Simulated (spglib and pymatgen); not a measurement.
```cif
data_Al6Cr9Cu3S24
_chemical_formula_sum 'Al6 Cr9 Cu3 S24'
_space_group_name_H-M_alt 'R3m :H'
_space_group_IT_number 160
_space_group_name_Hall 'R 3 -2"'
_cell_length_a 7.05512
_cell_length_b 7.05512
_cell_length_c 17.26361
_cell_angle_alpha 90.000
_cell_angle_beta 90.000
_cell_angle_gamma 120.000
loop_
_atom_site_label
_atom_site_type_symbol
_atom_site_symmetry_multiplicity
_atom_site_Wyckoff_symbol
_atom_site_fract_x
_atom_site_fract_y
_atom_site_fract_z
_atom_site_occupancy
Al1 Al 3 a 0.00000 0.00000 0.00495 1
Al2 Al 3 a 0.00000 0.00000 0.62514 1
Cr1 Cr 9 b 0.32336 0.16168 0.16526 1
Cu1 Cu 3 a 0.00000 0.00000 0.37491 1
S1 S 9 b 0.51094 0.02188 0.24715 1
S2 S 3 a 0.00000 0.00000 0.75787 1
S3 S 9 b 0.15607 0.31214 0.08617 1
S4 S 3 a 0.00000 0.00000 0.24133 1
```

Task: Decompose the zone-centre vibrations into irreducible representations and say which are IR or Raman active.

Result: Point group 3m, 14 atoms in the primitive cell, 42 modes. Γ = 11A1 + 3A2 + 14E. Acoustic: A1 + E. IR active: 10A1 + 13E. Raman active: 10A1 + 13E. Silent: 3A2. (Labels as in phonopy's character tables, standard setting.)

Structure: Materials Project mp-1228975, relaxed with DFT. Analysis: spglib and pymatgen, 0.01 Å.
